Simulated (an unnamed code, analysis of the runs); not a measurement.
## (GeH2)2 chain with methylene thiolate ends, between Au (111) faces with adatoms

Aim: how well does this molecule conduct, and through which levels?

Calculated with the unnamed code; DFT PBE, plane waves, PAW; relaxation of a junction, electrodes held but for their tips, in the first sound run; inputs show where later runs differ.

## 1. The structure

The cell holds 61 atoms: 47 Au, 2 S, 2 C, 2 Ge and 8 H. Its edges and angles: a = 8.825 Å, b = 8.825 Å, c = 24.827 Å, α = 90.0°, β = 90.0°, γ = 60.0°. Electrodes: Au (111) 3x3 face with an adatom; the apex atoms were set 10.753 Å apart; the free molecule is S[CH2][GeH2][GeH2][CH2]S. Regions: lower lead, 28 atoms (28 Au); bridge, 14 atoms (2 S, 2 C, 2 Ge and 8 H); upper lead, 19 atoms (19 Au). The structure is stacked along c, and the current runs across the ab planes.

## 2. Relaxing the junction

The bridge and the electrodes' tips relax, while 45 atoms stay at the lead's spacing, so that the ends still repeat as a lead.

Contents of input.yaml:

```yaml
crystal:
  lattice:
    - [8.8246926292, 0.0, 0.0]
    - [4.4123463146, 7.6424079975, 0.0]
    - [0.0, 0.0, 24.8274712145]
  atoms:
    - { symbol: Au, position: [0.833333333, 0.833333333, 0.0] }
    - { symbol: Au, position: [0.833333333, 0.166666667, 0.0] }
    - { symbol: Au, position: [0.833333333, 0.5, 0.0] }
    - { symbol: Au, position: [0.166666667, 0.833333333, 0.0] }
    - { symbol: Au, position: [0.166666667, 0.166666667, 0.0] }
    - { symbol: Au, position: [0.166666667, 0.5, 0.0] }
    - { symbol: Au, position: [0.5, 0.833333333, 0.0] }
    - { symbol: Au, position: [0.5, 0.166666667, 0.0] }
    - { symbol: Au, position: [0.5, 0.5, 0.0] }
    - { symbol: Au, position: [0.944444444, 0.944444444, 0.096738693] }
    - { symbol: Au, position: [0.944444444, 0.277777778, 0.096738693] }
    - { symbol: Au, position: [0.944444444, 0.611111111, 0.096738693] }
    - { symbol: Au, position: [0.277777778, 0.944444444, 0.096738693] }
    - { symbol: Au, position: [0.277777778, 0.277777778, 0.096738693] }
    - { symbol: Au, position: [0.277777778, 0.611111111, 0.096738693] }
    - { symbol: Au, position: [0.611111111, 0.944444444, 0.096738693] }
    - { symbol: Au, position: [0.611111111, 0.277777778, 0.096738693] }
    - { symbol: Au, position: [0.611111111, 0.611111111, 0.096738693] }
    - { symbol: Au, position: [0.055555556, 0.055555556, 0.193477386] }
    - { symbol: Au, position: [0.055555556, 0.388888889, 0.193477386] }
    - { symbol: Au, position: [0.055555556, 0.722222222, 0.193477386] }
    - { symbol: Au, position: [0.388888889, 0.055555556, 0.193477386] }
    - { symbol: Au, position: [0.388888889, 0.388888889, 0.193477386] }
    - { symbol: Au, position: [0.388888889, 0.722222222, 0.193477386] }
    - { symbol: Au, position: [0.722222222, 0.055555556, 0.193477386] }
    - { symbol: Au, position: [0.722222222, 0.388888889, 0.193477386] }
    - { symbol: Au, position: [0.722222222, 0.722222222, 0.193477386] }
    - { symbol: Au, position: [0.5, 0.5, 0.283444371] }
    - { symbol: S, position: [0.390271912, 0.449442132, 0.362372043] }
    - { symbol: C, position: [0.547563277, 0.471152069, 0.403892986] }
    - { symbol: Ge, position: [0.509777687, 0.438016788, 0.479057051] }
    - { symbol: Ge, position: [0.717333115, 0.467338882, 0.533501829] }
    - { symbol: C, position: [0.679276614, 0.436301276, 0.60885642] }
    - { symbol: S, position: [0.463200766, 0.607728637, 0.629159535] }
    - { symbol: H, position: [0.682287427, 0.370867822, 0.392041209] }
    - { symbol: H, position: [0.530691948, 0.603558564, 0.398544023] }
    - { symbol: H, position: [0.53409326, 0.252908761, 0.486894241] }
    - { symbol: H, position: [0.321986574, 0.57819507, 0.495928275] }
    - { symbol: H, position: [0.694574126, 0.651665107, 0.525206312] }
    - { symbol: H, position: [0.90492837, 0.325944565, 0.516907852] }
    - { symbol: H, position: [0.689566148, 0.306660898, 0.614251104] }
    - { symbol: H, position: [0.77988477, 0.443259879, 0.633829601] }
    - { symbol: Au, position: [0.5, 0.5, 0.716555629] }
    - { symbol: Au, position: [0.277777778, 0.277777778, 0.806522614] }
    - { symbol: Au, position: [0.277777778, 0.611111111, 0.806522614] }
    - { symbol: Au, position: [0.277777778, 0.944444444, 0.806522614] }
    - { symbol: Au, position: [0.611111111, 0.277777778, 0.806522614] }
    - { symbol: Au, position: [0.611111111, 0.611111111, 0.806522614] }
    - { symbol: Au, position: [0.611111111, 0.944444444, 0.806522614] }
    - { symbol: Au, position: [0.944444444, 0.277777778, 0.806522614] }
    - { symbol: Au, position: [0.944444444, 0.611111111, 0.806522614] }
    - { symbol: Au, position: [0.944444444, 0.944444444, 0.806522614] }
    - { symbol: Au, position: [0.388888889, 0.388888889, 0.903261307] }
    - { symbol: Au, position: [0.388888889, 0.722222222, 0.903261307] }
    - { symbol: Au, position: [0.388888889, 0.055555556, 0.903261307] }
    - { symbol: Au, position: [0.722222222, 0.388888889, 0.903261307] }
    - { symbol: Au, position: [0.722222222, 0.722222222, 0.903261307] }
    - { symbol: Au, position: [0.722222222, 0.055555556, 0.903261307] }
    - { symbol: Au, position: [0.055555556, 0.388888889, 0.903261307] }
    - { symbol: Au, position: [0.055555556, 0.722222222, 0.903261307] }
    - { symbol: Au, position: [0.055555556, 0.055555556, 0.903261307] }
kpoints:
  mp_grid: { grid: [2, 2, 1] }
scf:
  occupations: { method: fermi_dirac, width: 0.1 }
hamiltonian:
  xc: pbe
relax:
  constraints:
    - { sites: [0, 1, 2, 3, 4, 5, 6, 7, 8, 9, 10, 11, 12, 13, 14, 15, 16, 17, 18, 19, 20, 21, 22, 23, 24, 25, 26, 43, 44, 45, 46, 47, 48, 49, 50, 51, 52, 53, 54, 55, 56, 57, 58, 59, 60] }
  f_tol: 0.05
  max_steps: 35
```

Command:

```bash
$ dft run input.yaml --threads 16 --pin off --max-ram 61440MiB --backend cuda --events-out ev --progress --plain --runs-dir out --max-vram 78GiB
```

Planned after this: transmission between the leads; conductance and thermopower from T(E); the free molecule.

What does the calculation give for the conductance, PBE?

The junction conducts 0.00667 G₀ at 300 K; the nearest peak of T(E) above 0.3 on either side, where the window holds one (others may lie past its ends), lies 1.90 eV below the Fermi level. Semilocal functionals put a molecule's frontier levels too near the Fermi level, so conductances off resonance usually come out too high. The energy step of 0.05 eV was too wide for the program's own thermal average, so the values at 300 K come from a linear interpolation of T(E) and are rough where T(E) is steep.

| Item | Value |
| --- | --- |
| HOMO-LUMO gap of the free, neutral molecule | 4.32 eV |
| conductance, PBE | 0.00667 G₀ |

The mesh of 4 × 4 points across the current is coarse: where the lead's channel count steps, T(E) can show bumps that belong to the mesh. Transport is coherent and elastic here: the atoms are frozen, so scattering by vibrations plays no part. The (GeH2)2 chain with methylene thiolate ends is not all-trans: 1 backbone bond is gauche, so it is another conformer than a stretched chain. Spin-orbit coupling is left out, which matters for the bands of heavy atoms. In 1 run the program finds the step of the lead's Hamiltonian too large, so longer leads may change the transmission. A cell with an odd number of electrons ran without spin; a level of the scatterer near the Fermi level could split if spin were allowed.

Wall times in the study that this comes from, which may hold more runs than are used here (unnamed code, PBE, cutoff 420 eV), all on 1 × NVIDIA GB200 (shared by up to 2 runs) with 16 threads of Arm Neoverse V2, shared host:

| run | formula | atoms | k-mesh | wall time |
| --- | --- | --- | --- | --- |
| relaxation of atoms | GeH5CS | 16 | 1×1×1 | 3.5 s |
| relaxation of atoms | Ge2H8Au47C2S2 | 61 | 2×2×1 | 18 s |
| SCF, transmission and DOS | Ge2H8Au47C2S2 | 61 | 4×4×1 | 3 min |

[Logs are printed without paths, hosts, clocks, repeated set-up lines and the standing remarks that a program may print on its own settings, such as how far it seeks lower states.]

[Hosts, paths, dates, database ids (printed as entryN), source tags and the programs' standing remarks are cut or masked in the printed files.]
